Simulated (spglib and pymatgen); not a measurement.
Dy2CdPd2: a form to analyse

An unreduced description of a crystal follows.

```cif
data_Cd2Dy4Pd4
_chemical_formula_sum 'Cd2 Dy4 Pd4'
_space_group_name_H-M_alt 'P 1'
_space_group_IT_number 1
_cell_length_a 10.85923
_cell_length_b 8.51691
_cell_length_c 7.67864
_cell_angle_alpha 90.000
_cell_angle_beta 135.000
_cell_angle_gamma 50.394
loop_
_space_group_symop_operation_xyz
  'x, y, z'
loop_
_atom_site_label
_atom_site_type_symbol
_atom_site_fract_x
_atom_site_fract_y
_atom_site_fract_z
_atom_site_occupancy
Cd1 Cd 0.55402 0.49669 0.50399 1
Cd2 Cd 0.05402 0.49669 0.50399 1
Dy1 Dy 0.22628 0.99669 0.50399 1
Dy2 Dy 0.88176 0.99669 0.50399 1
Dy3 Dy 0.38176 0.99669 0.15947 1
Dy4 Dy 0.72628 0.99669 0.84851 1
Pd1 Pd 0.68264 0.49669 0.26123 1
Pd2 Pd 0.18264 0.49669 0.00399 1
Pd3 Pd 0.42540 0.49669 0.74675 1
Pd4 Pd 0.92540 0.49669 0.00399 1
```

**Question.** Determine the space group and list the independent atoms.

**Answer.** Tetragonal, point group 4/mmm, Pearson symbol tP10; the primitive cell holds 10 atoms. Sites, in one of the equivalent choices of origin:

Space group P4/mbm (No. 127); a = b = 7.679 Å, c = 3.685 Å, α = β = γ = 90.00°

```
atom  site  symmetry       x       y       z
----  ----  --------  ------  ------  ------
Dy      4h      m.2m  0.3277  0.1723  0.5000
Cd      2a     4/m..  0.0000  0.0000  0.0000
Pd      4g      m.2m  0.1286  0.3714  0.0000
```

The structure is the DFT-relaxed one (GGA, GGA+U or r2SCAN) of Materials Project entry mp-12977. Analysis: spglib and pymatgen, 0.01 Å.
